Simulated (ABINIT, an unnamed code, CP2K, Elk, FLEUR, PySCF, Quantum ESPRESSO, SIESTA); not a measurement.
## KCl (P1, 2 atoms in the cell) computed with different codes at matched settings

Self-consistent single point.

```xyz
2
Lattice="0.0000 3.1419 3.1419 3.1419 0.0000 3.1419 3.1419 3.1419 0.0000" Properties=species:S:1:pos:R:3 pbc="T T T"
K     -0.0020    -0.0037    -0.0041
Cl     3.1439     3.1456     3.1460
```

All programs got the same cell, k-point mesh and kind of occupations (some realise fixed ones as a very narrow smearing) (in the unnamed code's words: kpoints.mp_grid.grid = 5 5 5; scf.occupations.method = fixed); potentials, basis and cutoffs are each program's usual ones.

```json
[
 {"code": "PySCF", "model": "PBE, Gaussian basis gth-dzvp-molopt-sr, GTH pseudopotentials gth-pbe, FFT density fitting with multigrid", "pressure (GPa)": "–", "largest force (eV/Å)": "–", "gap on the mesh (eV)": "5.197", "k-points": "125", "cutoff": "grid 60 Ha"},
 {"code": "CP2K", "model": "PBE, GPW, DZVP-MOLOPT-SR-GTH basis, GTH-PBE potentials (GTH_POTENTIALS)", "pressure (GPa)": "1.01", "largest force (eV/Å)": "0.017", "gap on the mesh (eV)": "5.195", "k-points": "63", "cutoff": "grid 500 Ry"},
 {"code": "FLEUR", "model": "PBE, all-electron FLAPW (FLEUR), scalar-relativistic valence", "pressure (GPa)": "–", "largest force (eV/Å)": "–", "gap on the mesh (eV)": "5.340", "k-points": "63", "cutoff": "Kmax 3.8 1/bohr"},
 {"code": "Quantum ESPRESSO", "model": "PBE, PseudoDojo standard norm-conserving (PBE) pseudopotentials", "pressure (GPa)": "0.83", "largest force (eV/Å)": "0.016", "gap on the mesh (eV)": "5.205", "k-points": "63", "cutoff": "75 Ry"},
 {"code": "SIESTA", "model": "GGA PBE, numerical atomic orbitals TZP, PseudoDojo PBE standard norm-conserving potentials (rewritten from UPF to PSML)", "pressure (GPa)": "1.13", "largest force (eV/Å)": "0.021", "gap on the mesh (eV)": "5.060", "k-points": "63", "cutoff": "grid 400 Ry"},
 {"code": "Elk", "model": "PBE, all-electron FP-LAPW, Elk's shipped species files, APW+lo basis with extra local orbitals", "pressure (GPa)": "–", "largest force (eV/Å)": "–", "gap on the mesh (eV)": "5.188", "k-points": "125", "cutoff": "rgkmax 7.5"},
 {"code": "ABINIT", "model": "PBE, norm-conserving pseudopotentials (PseudoDojo nc-sr-05 PBE standard)", "pressure (GPa)": "0.83", "largest force (eV/Å)": "0.016", "gap on the mesh (eV)": "5.205", "k-points": "63", "cutoff": "1007 eV"},
 {"code": "unnamed code", "model": "PBE, default PAW files", "pressure (GPa)": "0.84", "largest force (eV/Å)": "0.016", "gap on the mesh (eV)": "5.204", "k-points": "63", "cutoff": "30.9 Ry"}
]
```

A dash marks a value that a program does not give, or that is left out as unsure.

Gaps are read on the mesh.

The spread over the programs that give each value: pressure within 0.30 GPa; largest force within 0.005 eV/Å; gap on the mesh within 0.280 eV.

The starting cell comes from a database of computed structures (which also holds hypothetical and non-ambient phases and stackings), without a prior relaxation at this level. Its atoms were displaced at random from the sites of space group no. 225.

Task: Why do the programs differ, and what cannot be compared?

Result: Differences of this kind can come from the potentials, where these differ, and from what each basis and cutoff leave unconverged. The zero of total energies and Fermi levels follows the potentials and each program's conventions, so they are not compared here. PySCF, CP2K and SIESTA use small atom-centred bases, whose incompleteness enters pressures, forces and empty levels differently from a plane-wave cutoff. FLEUR and Elk treat all electrons, but the usual bases taken here (sphere radii, linearisation, local orbitals, empty states) were not tested for convergence, so the values are no reference for the others. The unnamed code's pressure is given at a fixed set of plane waves, as the other plane-wave codes print theirs. The programs reduce the same mesh by symmetry to different extents, which changes the work and not the result. In the gap, FLEUR (by 0.136) and SIESTA (by 0.145) lie more than 0.12 eV from the median of the plane-wave programs.

Left out of this page: GPAW (unsound by tests on forces, stress, charge or solver warnings).

The unnamed code is a quantum-chemistry and plane-wave program.

Keys are those of the unnamed code.
